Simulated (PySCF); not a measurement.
BH3Na, SMILES [BH3-][Na], charge -1. Atoms are numbered in the order given.

```xyz
5

B      0.0000     0.0000    -1.5543
Na     0.0000     0.0000     1.1543
H      1.0480    -0.6050    -1.6418
H      0.0000     1.2101    -1.6418
H     -1.0480    -0.6050    -1.6418
```
Charge -1, spin multiplicity 1.

The structure is a stationary point at PBE-D3(BJ)/def2-TZVPD.

All values below come from PySCF 2.14.0 with PBE-D3(BJ)/def2-TZVPD.

Frequencies are harmonic and unscaled.

Modes within 1.5 cm⁻¹ of each other (mostly degenerate sets) share a row, with their intensities summed.

Computed harmonic wavenumbers and intensities:
```tsv
mode	ν (cm⁻¹)	IR (km/mol)	moving atoms (share of kinetic energy)
1	164	4.0	B 48 %, Na 38 %, H 15 %
2–3	286	362.4	H 96 %
4	709	297.1	H 77 %, B 23 %
5–6	1099	20.5	H 90 %, B 10 %
7	2405	374.3	H 100 %
8–9	2509	51.8	H 89 %, B 11 %
```
